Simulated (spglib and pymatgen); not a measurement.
Ho$_{3}$Ge$_{3}$Ir$_{2}$: a form to analyse

An unreduced description of a crystal follows.

```cif
data_Ge6Ho6Ir4
_chemical_formula_sum 'Ge6 Ho6 Ir4'
_space_group_name_H-M_alt 'P 1'
_space_group_IT_number 1
_cell_length_a 15.27069
_cell_length_b 17.58895
_cell_length_c 15.27069
_cell_angle_alpha 162.048
_cell_angle_beta 39.730
_cell_angle_gamma 123.389
loop_
_space_group_symop_operation_xyz
  'x, y, z'
loop_
_atom_site_label
_atom_site_type_symbol
_atom_site_fract_x
_atom_site_fract_y
_atom_site_fract_z
_atom_site_occupancy
Ge1 Ge 0.17094 0.56002 0.83869 1
Ge2 Ge 0.23677 0.77440 0.77286 1
Ge3 Ge 0.98368 0.06002 0.02595 1
Ge4 Ge 0.48909 0.27440 0.52054 1
Ge5 Ge 0.66553 0.34564 0.34410 1
Ge6 Ge 0.91785 0.84564 0.09178 1
Ho1 Ho 0.68460 0.06002 0.32503 1
Ho2 Ho 0.55255 0.91988 0.45708 1
Ho3 Ho 0.27227 0.20016 0.73736 1
Ho4 Ho 0.88235 0.41988 0.12728 1
Ho5 Ho 0.47002 0.56002 0.53961 1
Ho6 Ho 0.60207 0.70016 0.40756 1
Ir1 Ir 0.97962 0.20780 0.03001 1
Ir2 Ir 0.17500 0.41224 0.83463 1
Ir3 Ir 0.87944 0.70780 0.13019 1
Ir4 Ir 0.27518 0.91224 0.73445 1
```

**Question.** Determine the space group and list the independent atoms.

**Answer.** Orthorhombic, point group mmm, Pearson symbol oS32; the primitive cell holds 16 atoms. Sites, in one of the equivalent choices of origin:

Space group Cmcm (No. 63); a = 4.290 Å, b = 10.378 Å, c = 14.201 Å, α = 90.00°, β = 90.00°, γ = 90.00°

| atom | site | symmetry | x | y | z |
|---|---|---|---|---|---|
| Ho | 8f | m.. | 0.0000 | 0.0851 | 0.1099 |
| Ho | 4c | m2m | 0.0000 | 0.3573 | 0.2500 |
| Ge | 4c | m2m | 0.0000 | 0.6564 | 0.2500 |
| Ge | 8f | m.. | 0.0000 | 0.3762 | 0.0356 |
| Ir | 8f | m.. | 0.0000 | 0.1999 | 0.6022 |

Structure: Materials Project mp-29118, relaxed with DFT. Worked out with spglib and pymatgen to 0.01 Å.
